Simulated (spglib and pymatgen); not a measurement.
## CsSc3F10: one structure

```cif
data_Cs2F20Sc6
_chemical_formula_sum 'Cs2 Sc6 F20'
_space_group_name_H-M_alt 'Pmma'
_space_group_IT_number 51
_space_group_name_Hall '-P 2a 2a'
_cell_length_a 8.12680
_cell_length_b 7.59304
_cell_length_c 6.83059
_cell_angle_alpha 90.000
_cell_angle_beta 90.000
_cell_angle_gamma 90.000
loop_
_atom_site_label
_atom_site_type_symbol
_atom_site_symmetry_multiplicity
_atom_site_Wyckoff_symbol
_atom_site_fract_x
_atom_site_fract_y
_atom_site_fract_z
_atom_site_occupancy
Cs1 Cs 2 f 0.25000 0.50000 0.49940 1
Sc1 Sc 2 c 0.00000 0.00000 0.50000 1
Sc2 Sc 4 g 0.00000 0.26990 0.00000 1
F1 F 4 j 0.50130 0.50000 0.17190 1
F2 F 2 a 0.00000 0.00000 0.00000 1
F3 F 8 l 0.00670 0.19580 0.70010 1
F4 F 4 k 0.25000 0.27650 0.00770 1
F5 F 2 e 0.25000 0.00000 0.48870 1
```

Problem. With the formal charges Cs +1, Sc +3, F -1, give the electrostatic site potentials and the Ewald energy per formula unit.

Solution. Ewald energy -199.61 eV per CsSc3F10 (-19260 kJ/mol). Potentials: Cs (2f) -9.63 V, Sc (2c) -29.27 V, Sc (4g) -29.64 V, F (4j) 11.63 V, F (2a) 12.49 V, F (8l) 12.28 V, F (4k) 12.90 V, F (2e) 13.25 V (zero of potential: the cell average). This is the point-charge term alone, without repulsion, polarisation or covalency.

The structure is the DFT-relaxed one (GGA, GGA+U or r2SCAN) of Materials Project entry mp-1213153. Analysis: spglib and pymatgen, 0.01 Å.
